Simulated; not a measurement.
Trial structure: TiCl2(CH3)2, start shape: tetrahedral.

```xyz
11

Ti     0.6865     0.0000     0.4854
Cl     0.6865     0.0000     3.1432
Cl     3.1923     0.0000    -0.4005
C     -0.4420     1.9547    -0.3126
H     -0.0203     2.2518    -1.2728
H     -1.5034     1.7381    -0.4338
H     -0.3169     2.7656     0.4051
C     -0.4420    -1.9547    -0.3126
H     -0.0203    -2.2518    -1.2728
H     -0.3169    -2.7656     0.4051
H     -1.5034    -1.7381    -0.4338
```
Charge 0, spin multiplicity 1.

Calculation: PBE/def2-TZVP, restricted.

After 14 energy evaluations the energy has fallen by 66.8 kcal/mol and the intended bonds are there, in a shape that is tetrahedral. The end point (C2v): minimum.

Final distances Ti1–Cl2 2.205 Å, Ti1–Cl3 2.205 Å, Ti1–C4 2.057 Å, Ti1–C8 2.057 Å; angles at Ti1 105, 108, 108, 108, 108, 117°.

Bonds are judged by distance (1.2 times the sum of covalent radii, 1.32 for bridging hydrogen, 1.5 where pieces are held stiffly; atoms across a flat four-ring of two O, N, S or halogen bridges, and doubly bridged s-block atoms, are not joined).
